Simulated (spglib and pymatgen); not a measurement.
# Mg₃B₂Rh₅: one structure

Consider the following.

```xyz
20
Lattice="9.4216 0.0000 0.0000 0.0000 9.4216 0.0000 0.0000 0.0000 2.9363" Properties=species:S:1:pos:R:3 pbc="T T T"
Mg     6.3828     1.6720     0.0000
Mg     3.0388     7.7496     0.0000
Mg     7.7496     6.3828     0.0000
Mg     1.6720     3.0388     0.0000
Mg     0.0000     0.0000     0.0000
Mg     4.7108     4.7108     0.0000
B      1.1850     5.8958     0.0000
B      8.2366     3.5258     0.0000
B      3.5258     1.1850     0.0000
B      5.8958     8.2366     0.0000
Rh     4.7108     0.0000     1.4682
Rh     0.0000     4.7108     1.4682
Rh     2.0785     0.6661     1.4682
Rh     7.3431     8.7555     1.4682
Rh     8.7555     2.0785     1.4682
Rh     0.6661     7.3431     1.4682
Rh     6.7893     4.0447     1.4682
Rh     2.6323     5.3769     1.4682
Rh     4.0447     2.6323     1.4682
Rh     5.3769     6.7893     1.4682
```

Task: What is the symmetry of this crystal? Give space group, standard cell and sites.

Result: Tetragonal, point group 4/mmm, Pearson symbol tP20; the primitive cell holds 20 atoms. Sites, in one of the equivalent choices of origin:

Space group P4/mbm (No. 127); a = b = 9.422 Å, c = 2.936 Å, α = β = γ = 90.00°

```
atom  site  symmetry       x       y       z
----  ----  --------  ------  ------  ------
Mg      4g      m.2m  0.1775  0.3225  0.0000
Mg      2a     4/m..  0.0000  0.0000  0.0000
B       4g      m.2m  0.3742  0.1258  0.0000
Rh      2c      m.mm  0.0000  0.5000  0.5000
Rh      8j       m..  0.2206  0.0707  0.5000
```

Structure: Materials Project mp-1210641, relaxed with DFT. Worked out with spglib and pymatgen to 0.01 Å.
